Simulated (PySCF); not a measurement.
Gas-phase reaction: GeHCl + 2 GeCl3 + 2 HCl = 3 GeHCl3

Energies from PySCF (xtb for GFN2), thermal terms from the rigid-rotor harmonic-oscillator model, ideal gas at 1 bar. † marks an energy on the PBE0/def2-TZVP geometry and frequencies; other levels use their own. MP2 freezes the core. 6-31G* has spherical d functions here. Open shells (unrestricted): GeCl3 (multiplicity 2); the rest are closed-shell singlets. GFN2 has no spin-polarisation term. B3LYP is the form with VWN-RPA correlation. Ge: all electrons, no relativistic terms. GeHCl, GeCl3: computed as isolated molecules; such fragments, hydroxides, amides, oligomers or adducts are transient or little studied in the gas. MP2 isn't extrapolated to the basis-set limit; its ΔH°(298 K) is -515.2 kJ in def2-SVP and -523.3 kJ in def2-TZVPP. The harmonic model lacks anharmonicity and excited electronic states, which grow with temperature; levels with a mode under 35 cm⁻¹ are left out.

ΔH° and ΔS° at 298 K: B3LYP/6-31G* -406 kJ, -323 J/K; B3LYP/def2-TZVP† -402 kJ, -321 J/K; BLYP/def2-TZVP† -352 kJ, -321 J/K; GFN2-xTB -312 kJ, -320 J/K; M06-2X/def2-TZVP† -478 kJ, -321 J/K; MP2/def2-TZVPP† -523 kJ, -321 J/K.

Q: With the heat capacities included, give log10 K (1 bar) at 500, 600, 1000, 1400, 1800 K from B3LYP/6-31G*, B3LYP/def2-TZVP†, BLYP/def2-TZVP†, GFN2-xTB, M06-2X/def2-TZVP†, MP2/def2-TZVPP†.

A: 
```tsv
T (K)	B3LYP/6-31G*	B3LYP/def2-TZVP†	BLYP/def2-TZVP†	GFN2-xTB	M06-2X/def2-TZVP†	MP2/def2-TZVPP†
500	25.6	25.2	20.0	15.9	33.1	37.9
600	18.5	18.2	13.8	10.5	24.8	28.8
1000	4.5	4.4	1.8	-0.2	8.3	10.7
1400	-1.3	-1.4	-3.3	-4.6	1.4	3.1
1800	-4.5	-4.5	-6.0	-6.9	-2.3	-1.0
```
